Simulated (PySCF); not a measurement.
Gas-phase reaction: (CH3)3N + 4 CH ⇌ HCN + 2 C3H6 (cyclic)

Method: PySCF energies plus ideal-gas RRHO corrections (1 bar). † marks an energy on the PBE0/def2-TZVP geometry and frequencies; other levels use their own. Open shells (unrestricted): CH (multiplicity 2, electronic degeneracy 4); the rest are closed-shell singlets. Spin-orbit splitting is ignored; it lowers the true energy and changes the entropy of CH. The harmonic model lacks anharmonicity and excited electronic states, which grow with temperature; levels with a mode under 35 cm⁻¹ are left out. Internal rotation in (CH3)3N is treated as a harmonic vibration of one conformer, which makes the entropy rough. Warning, spin contamination: CH (BLYP/def2-TZVP†, M06-2X/def2-TZVP†, PBE/def2-TZVP†, PBE0/def2-SVP†, PBE0/def2-TZVP, r2SCAN/def2-TZVP†, LDA/def2-TZVP†, ωB97X-V/def2-TZVP†).

| level | ΔE electronic, kJ | ΔH°(298 K), kJ | ΔS°(298 K), J/K | ΔG°(800 K), kJ |
|---|---|---|---|---|
| BLYP/def2-TZVP† | -2147 | -2079 | -345 | -1793 |
| M06-2X/def2-TZVP† | -2221 | -2153 | -345 | -1866 |
| PBE/def2-TZVP† | -2288 | -2220 | -345 | -1934 |
| PBE0/def2-SVP† | -2278 | -2210 | -345 | -1924 |
| PBE0/def2-TZVP | -2242 | -2174 | -345 | -1887 |
| r2SCAN/def2-TZVP† | -2214 | -2146 | -345 | -1860 |
| LDA/def2-TZVP† | -2544 | -2476 | -345 | -2190 |
| ωB97X-V/def2-TZVP† | -2191 | -2123 | -345 | -1837 |
ΔH° is lowest at LDA/def2-TZVP† and highest at BLYP/def2-TZVP†. No reference value is set beside these.
